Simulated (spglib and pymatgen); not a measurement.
## Sr3(SnIr)4 structure problem

Input:

```
Sr3(SnIr)4
1.0
   -4.06313     4.06313     4.06313
    4.06313    -4.06313     4.06313
    4.06313     4.06313    -4.06313
Sr Sn Ir
3 4 4
Direct
  0.50000   0.50000   0.00000
  0.00000   0.50000   0.50000
  0.50000   0.00000   0.50000
  0.38466   0.00000   0.00000
  0.00000   0.00000   0.38466
  0.00000   0.38466   0.00000
  0.61534   0.61534   0.61534
  0.00000   0.74982   0.00000
  0.25018   0.25018   0.25018
  0.74982   0.00000   0.00000
  0.00000   0.00000   0.74982
```

### Question
Find the space group, the conventional cell and the occupied Wyckoff positions.

### Answer
Cubic, point group -43m, Pearson symbol cI22; the primitive cell holds 11 atoms. Sites, in one of the equivalent choices of origin:

Space group I-43m (No. 217); a = b = c = 8.126 Å, α = β = γ = 90.00°

```csv
atom,site,symmetry,x,y,z
Sr,6b,-42.m,0.0000,0.0000,0.5000
Sn,8c,.3m,0.3077,0.3077,0.3077
Ir,8c,.3m,0.1251,0.1251,0.1251
```

Coordinates from mp-22418 of the Materials Project (computed, not measured). Worked out with spglib and pymatgen to 0.01 Å.
